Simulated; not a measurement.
DFT, PBE, plane waves, the program's default PAW files: BiTeBr, long cell, atoms displaced (from the phase in space group 156, mp-33723) (Br4Te4Bi4), 12 atoms. Basis and mesh were picked for this test and aren't claimed converged.

```yaml
cell: 4.31, 4.31, 27.23 Å; 90, 90, 120°
distance_to_the_nearest_atom: 2.99 to 3.14 Å
task: single point
k mesh: 6×6×1
hamiltonian.xc: pbe
kind_of_files: paw
scf.occupations.method: fermi_dirac
scf.occupations.width: 0.05 eV
output.forces: true
binding of workers (--pin): off
k-point pools (--kpoint-pools): 1
memory maximum (--max-ram): 8GiB
accuracy: medium (default)
basis.precision: auto (default)
basis.xc_grid: 2 (default)
scf.mixing.algorithm: auto (default)
scf.mixing.preconditioner: auto (default)
scf.convergence.dr2_threshold: 4.38001e-07 (default)
scf.lower_state_search: light (default)
k-points after symmetry: 20
bands_at_the_start: 88
electrons: 152
plane waves at Γ: 8533
cutoff (eV): 420
FFT grid: 30×30×192
symmetry_operations: 1
```

One run each.

All on 4 threads. Base settings, kept where nothing else is said: scf.eigensolver.kind = auto (default), scf.eigensolver.mixed_precision = false (default), scf.eigensolver.cushion = auto (default), scf.eigensolver.full_accuracy = false (default), scf.algorithm = auto (default) (scf.eigensolver.max_subspace_factor, scf.eigensolver.real_solve not set). The settings tried:
- scf.eigensolver.kind = davidson, scf.eigensolver.mixed_precision = true
- scf.eigensolver.kind = davidson, scf.eigensolver.cushion = true
- scf.eigensolver.mixed_precision = true
- scf.eigensolver.full_accuracy = true
- scf.algorithm = density_mixing
- the base settings
- scf.algorithm = direct_min
- scf.eigensolver.kind = davidson, scf.eigensolver.max_subspace_factor = 6
- scf.eigensolver.kind = davidson
- scf.eigensolver.kind = davidson, scf.eigensolver.max_subspace_factor = 2
- scf.eigensolver.real_solve = false

Q: Predict which of these converge in the fewest applications of H to a band.

A: Fewest applications of H to a band, with those close behind: the base settings (30543); scf.algorithm = density_mixing (30543); scf.eigensolver.real_solve = false (30548). Most among those that reach the base run's result: scf.algorithm = direct_min (124344). All converged.

| setting | applications of H to a band | SCF iterations (all cycles of the run, searches included) | end |
|---|---|---|---|
| the base settings | 30543 | 9 | converged |
| scf.algorithm = density_mixing | 30543 | 9 | converged |
| scf.eigensolver.real_solve = false | 30548 | 9 | converged |
| scf.eigensolver.kind = davidson, scf.eigensolver.mixed_precision = true | 43563 | 8 | converged |
| scf.eigensolver.mixed_precision = true | 43563 | 8 | converged |
| scf.eigensolver.kind = davidson | 43675 | 8 | converged |
| scf.eigensolver.kind = davidson, scf.eigensolver.max_subspace_factor = 6 | 43675 | 8 | converged |
| scf.eigensolver.kind = davidson, scf.eigensolver.cushion = true | 46445 | 8 | converged |
| scf.eigensolver.kind = davidson, scf.eigensolver.max_subspace_factor = 2 | 46710 | 8 | converged |
| scf.eigensolver.full_accuracy = true | 77522 | 8 | converged |
| scf.algorithm = direct_min | 124344 | 9 | converged |

An iteration's cost differs between solvers, so these counts don't give the time.

Keys are those of the program.
